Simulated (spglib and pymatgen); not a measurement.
Space group Fm-3m (No. 225); a = 11.728 Å, b = 11.728 Å, c = 11.728 Å, α = 90.00°, β = 90.00°, γ = 90.00°

```json
[
 {"atom": "Ba", "site": "24e", "symmetry": "4m.m", "x": "0.0000", "y": "0.0000", "z": "0.2676"},
 {"atom": "Tl", "site": "8c", "symmetry": "-43m", "x": "0.2500", "y": "0.2500", "z": "0.2500"},
 {"atom": "N", "site": "4b", "symmetry": "m-3m", "x": "0.5000", "y": "0.5000", "z": "0.5000"},
 {"atom": "Cl", "site": "4a", "symmetry": "m-3m", "x": "0.0000", "y": "0.0000", "z": "0.0000"}
]
```

Question: List all atoms of the conventional cell.

Answer: 40 atoms, in fractional coordinates:

```
atom       x       y       z
----  ------  ------  ------
Ba    0.0000  0.0000  0.2676
Ba    0.0000  0.0000  0.7324
Ba    0.0000  0.2324  0.5000
Ba    0.0000  0.2676  0.0000
Ba    0.0000  0.5000  0.2324
Ba    0.0000  0.5000  0.7676
Ba    0.0000  0.7324  0.0000
Ba    0.0000  0.7676  0.5000
Ba    0.2324  0.0000  0.5000
Ba    0.2324  0.5000  0.0000
Ba    0.2676  0.0000  0.0000
Ba    0.2676  0.5000  0.5000
Ba    0.5000  0.0000  0.2324
Ba    0.5000  0.0000  0.7676
Ba    0.5000  0.2324  0.0000
Ba    0.5000  0.2676  0.5000
Ba    0.5000  0.5000  0.2676
Ba    0.5000  0.5000  0.7324
Ba    0.5000  0.7324  0.5000
Ba    0.5000  0.7676  0.0000
Ba    0.7324  0.0000  0.0000
Ba    0.7324  0.5000  0.5000
Ba    0.7676  0.0000  0.5000
Ba    0.7676  0.5000  0.0000
Tl    0.2500  0.2500  0.2500
Tl    0.2500  0.2500  0.7500
Tl    0.2500  0.7500  0.2500
Tl    0.2500  0.7500  0.7500
Tl    0.7500  0.2500  0.2500
Tl    0.7500  0.2500  0.7500
Tl    0.7500  0.7500  0.2500
Tl    0.7500  0.7500  0.7500
N     0.0000  0.0000  0.5000
N     0.0000  0.5000  0.0000
N     0.5000  0.0000  0.0000
N     0.5000  0.5000  0.5000
Cl    0.0000  0.0000  0.0000
Cl    0.0000  0.5000  0.5000
Cl    0.5000  0.0000  0.5000
Cl    0.5000  0.5000  0.0000
```

The structure is the DFT-relaxed one (GGA, GGA+U or r2SCAN) of Materials Project entry mp-989542. By spglib and pymatgen, symprec 0.01 Å.
